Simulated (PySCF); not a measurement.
Gas-phase reaction: 2 GeH4 + 6 F ⇌ 2 GeHF3 + 3 H2

Method: PySCF energies (xtb for GFN2) plus ideal-gas RRHO corrections (1 bar). † marks an energy on the PBE0/def2-TZVP geometry and frequencies; other levels use their own. CCSD(T) freezes the core. Open shells (unrestricted): F (multiplicity 2); the rest are closed-shell singlets. GFN2 has no spin-polarisation term. Spin-orbit splitting is ignored; it lowers the true energy and changes the entropy of F. B3LYP is the form with VWN-RPA correlation. Ge: all electrons, no relativistic terms. GeHF3: computed as isolated molecules; such fragments, hydroxides, amides, oligomers or adducts are transient or little studied in the gas. CCSD(T) isn't extrapolated to the basis-set limit.

```json
[
 {"level": "B3LYP/def2-TZVP†", "ΔH°(298 K), kJ": "-2359"},
 {"level": "BLYP/def2-TZVP†", "ΔH°(298 K), kJ": "___"},
 {"level": "CCSD(T)/def2-TZVPP†", "ΔH°(298 K), kJ": "-2358"},
 {"level": "GFN2-xTB", "ΔH°(298 K), kJ": "___"},
 {"level": "M06-2X/def2-TZVP†", "ΔH°(298 K), kJ": "-2510"},
 {"level": "PBE0/def2-QZVP†", "ΔH°(298 K), kJ": "___"},
 {"level": "PBE0/def2-SVP†", "ΔH°(298 K), kJ": "-2280"},
 {"level": "r2SCAN/def2-TZVP†", "ΔH°(298 K), kJ": "___"},
 {"level": "LDA/def2-TZVP†", "ΔH°(298 K), kJ": "-2841"}
]
```

Q: Some entries are withheld; supply them.

A: 
- BLYP/def2-TZVP†, ΔH°(298 K), kJ: -2434
- GFN2-xTB, ΔH°(298 K), kJ: -2246
- PBE0/def2-QZVP†, ΔH°(298 K), kJ: -2343
- r2SCAN/def2-TZVP†, ΔH°(298 K), kJ: -2411
